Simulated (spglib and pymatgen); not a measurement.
```
Rb3Sc2Br9
1.0
    7.58648     0.00000     0.00000
   -3.79324     6.57008     0.00000
    0.00000     0.00000    19.28792
Rb Sc Br
6 4 18
Direct
  0.66667   0.33333   0.56854
  0.33333   0.66667   0.43146
  0.33333   0.66667   0.06854
  0.66667   0.33333   0.93146
  0.00000   0.00000   0.75000
  0.00000   0.00000   0.25000
  0.66667   0.33333   0.15586
  0.33333   0.66667   0.84414
  0.33333   0.66667   0.65586
  0.66667   0.33333   0.34414
  0.33398   0.16699   0.08732
  0.66602   0.83301   0.91268
  0.16699   0.33398   0.58732
  0.83301   0.66602   0.41268
  0.83301   0.16699   0.08732
  0.16699   0.83301   0.91268
  0.66602   0.83301   0.58732
  0.33398   0.16699   0.41268
  0.83301   0.66602   0.08732
  0.16699   0.33398   0.91268
  0.16699   0.83301   0.58732
  0.83301   0.16699   0.41268
  0.01469   0.50735   0.75000
  0.98531   0.49265   0.25000
  0.50735   0.01469   0.25000
  0.49265   0.98531   0.75000
  0.49265   0.50735   0.75000
  0.50735   0.49265   0.25000
```

### Question
Find the space group, the conventional cell and the occupied Wyckoff positions.

### Answer
Hexagonal, point group 6/mmm, Pearson symbol hP28; the primitive cell holds 28 atoms. Sites, in one of the equivalent choices of origin:

Space group P6₃/mmc (No. 194); a = b = 7.586 Å, c = 19.288 Å, α = β = 90.00°, γ = 120.00°

| atom | site | symmetry | x | y | z |
|---|---|---|---|---|---|
| Rb | 4f | 3m. | 0.3333 | 0.6667 | 0.0685 |
| Rb | 2b | -6m2 | 0.0000 | 0.0000 | 0.2500 |
| Sc | 4f | 3m. | 0.6667 | 0.3333 | 0.1559 |
| Br | 12k | .m. | 0.3340 | 0.1670 | 0.0873 |
| Br | 6h | mm2 | 0.5073 | 0.0147 | 0.2500 |

The structure is the DFT-relaxed one (GGA, GGA+U or r2SCAN) of Materials Project entry mp-1209523. (spglib and pymatgen; tolerance 0.01 Å.)
